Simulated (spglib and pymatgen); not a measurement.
# Er$_{2}$AlSi: one structure

```cif
data_Al2Er4Si2
_chemical_formula_sum 'Er4 Al2 Si2'
_space_group_name_H-M_alt 'Pmc21'
_space_group_IT_number 26
_space_group_name_Hall 'P 2c -2'
_cell_length_a 3.96508
_cell_length_b 5.77894
_cell_length_c 7.92956
_cell_angle_alpha 90.000
_cell_angle_beta 90.000
_cell_angle_gamma 90.000
loop_
_atom_site_label
_atom_site_type_symbol
_atom_site_symmetry_multiplicity
_atom_site_Wyckoff_symbol
_atom_site_fract_x
_atom_site_fract_y
_atom_site_fract_z
_atom_site_occupancy
Er1 Er 2 a 0.00000 0.12978 0.67906 1
Er2 Er 2 b 0.50000 0.35836 0.32231 1
Al1 Al 2 a 0.00000 0.37739 0.03671 1
Si1 Si 2 b 0.50000 0.12329 0.96192 1
```

List the strongest reflections for Fe Kα radiation (λ = 1.93735 Å).

Simulated powder pattern, Fe Kα, λ = 1.93735 Å (kinematic, ideal powder, no thermal factors, no anomalous dispersion; the 30 strongest lines at most, above 1 %, up to 2θ = 90°):

| 2θ (°) | I/Imax (%) | hkl |
|---|---|---|
| 23.94 | 15 | (011) |
| 28.28 | 25 | (002)+(100) |
| 34.47 | 72 | (110)+(012) |
| 37.38 | 100 | (111) |
| 40.43 | 71 | (102) |
| 41.81 | 76 | (021) |
| 45.17 | 38 | (112) |
| 47.53 | 42 | (013) |
| 51.24 | 35 | (121) |
| 56.23 | 4.5 | (113) |
| 58.50 | 24 | (200)+(004) |
| 62.21 | 16 | (014)+(210) |
| 64.12 | 2.6 | (211) |
| 66.23 | 23 | (104)+(202) |
| 67.22 | 34 | (123) |
| 67.98 | 20 | (130)+(032) |
| 69.70 | 11 | (212)+(114) |
| 69.82 | 9.3 | (131) |
| 74.46 | 31 | (221) |
| 75.20 | 13 | (132) |
| 76.96 | 6.4 | (033) |
| 78.60 | 26 | (213)+(015) |
| 83.90 | 1.3 | (133) |
| 84.21 | 8.4 | (040) |
| 85.51 | 8.7 | (115) |
| 88.33 | 3.1 | (025)+(223) |
| 89.04 | 9.8 | (034)+(230) |

The structure is the DFT-relaxed one (GGA, GGA+U or r2SCAN) of Materials Project entry mp-1225062. Analysis: spglib and pymatgen, 0.01 Å.
